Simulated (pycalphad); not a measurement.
An equivalent pycalphad script:

```python
from pycalphad import Database, equilibrium, calculate, variables as v
import numpy as np
db = Database('COST507.tdb')
comps = ['AL', 'FE', 'MN', 'VA']
phases = ['AL11MN4', 'AL12MN', 'AL13FE4', 'AL2FE', 'AL4MN', 'AL5FE2', 'AL5FE4', 'AL6MN', 'AL8MN5_D810', 'BCC_B2', 'CBCC_A12', 'CUB_A13', 'FCC_A1', 'HCP_A3', 'LIQUID']
eq = equilibrium(db, comps, phases, {v.X('FE'): 0.1537, v.X('MN'): 0.0119, v.T: np.arange(1850, 499, -50), v.P: 101325, v.N: 1}, output=['HM', 'SM'])
```

Source of the numbers: pycalphad with the COST 507 light-alloy database (1999); pressure 1 atm. The data set is of 1999 and partly superseded. Amounts are mole fractions of atoms. Kinetics are ignored, which matters at the lower temperatures.

Results at three of the temperatures:

```
T = 1300.00 K, P = 101325 Pa, N = 1 mol of atoms
G = -79278 J/mol, H = 19855 J/mol, S = 76.26 J/(mol K)  (SER reference)
chemical potentials (J/mol): Al -68125, Fe -135330, Mn -137362
phase             fraction      x(Al)      x(Fe)      x(Mn)
LIQUID              0.5984     0.8860     0.0983     0.0157
AL13FE4             0.4016     0.7575     0.2362     0.0063
```

```
T = 1150.00 K, P = 101325 Pa, N = 1 mol of atoms
G = -68465 J/mol, H = 10392 J/mol, S = 68.57 J/(mol K)  (SER reference)
chemical potentials (J/mol): Al -54753, Fe -137971, Mn -132199
phase             fraction      x(Al)      x(Fe)      x(Mn)
AL13FE4             0.6026     0.7601     0.2269     0.0130
LIQUID              0.3974     0.9470     0.0428     0.0102
```

```
T = 600.00 K, P = 101325 Pa, N = 1 mol of atoms
G = -37911 J/mol, H = -12327 J/mol, S = 42.64 J/(mol K)  (SER reference)
chemical potentials (J/mol): Al -19990, Fe -128100, Mn -129568
phase             fraction      x(Al)      x(Fe)      x(Mn)
AL13FE4             0.6462     0.7645     0.2240     0.0116
FCC_A1              0.2599     1.0000   1.08e-06    2.9e-06
AL6MN               0.0939     0.8571     0.0956     0.0472
```

Changes of the phase set, refined by bisection:

```tsv
T (°C)	phases above	phases below
1103.4	LIQUID	AL13FE4 + LIQUID
654.4	AL13FE4 + LIQUID	AL13FE4 + FCC_A1
452.0	AL13FE4 + FCC_A1	AL13FE4 + AL6MN + FCC_A1
```

Database names, with the compositions (at.%) that they take in these runs: AL13FE4: Al 76 Fe 22-24 Mn 0-2; AL6MN: Al 86 Fe 9 Mn 4. FCC_A1 is fcc.
